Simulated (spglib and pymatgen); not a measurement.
# NaMoO₂ structure problem

This cell was written in a non-standard basis with a shifted origin.

```
NaMoO2
1.0
   -0.20094    -5.53354    -0.25703
    0.84855    -4.49329    -3.13319
    2.69468   -10.21710    -0.89439
Mo Na O
1 1 2
Direct
  0.73353   0.69594   0.95835
  0.73353   0.19594   0.45835
  0.73353   0.43084   0.69325
  0.73353   0.96104   0.22345
```

Task: Reduce this cell to its standard setting and name the space group.

Result: Trigonal, point group -3m, Pearson symbol hR4; the primitive cell holds 4 atoms. Sites, in one of the equivalent choices of origin:

Space group R-3m, hexagonal axes (No. 166); a = b = 3.234 Å, c = 15.658 Å, α = β = 90.00°, γ = 120.00°

| atom | site | symmetry | x | y | z |
|---|---|---|---|---|---|
| Na | 3b | -3m | 0.0000 | 0.0000 | 0.5000 |
| Mo | 3a | -3m | 0.0000 | 0.0000 | 0.0000 |
| O | 6c | 3m | 0.0000 | 0.0000 | 0.2651 |

Structure: Materials Project mp-578610, relaxed with DFT. (spglib and pymatgen; tolerance 0.01 Å.)
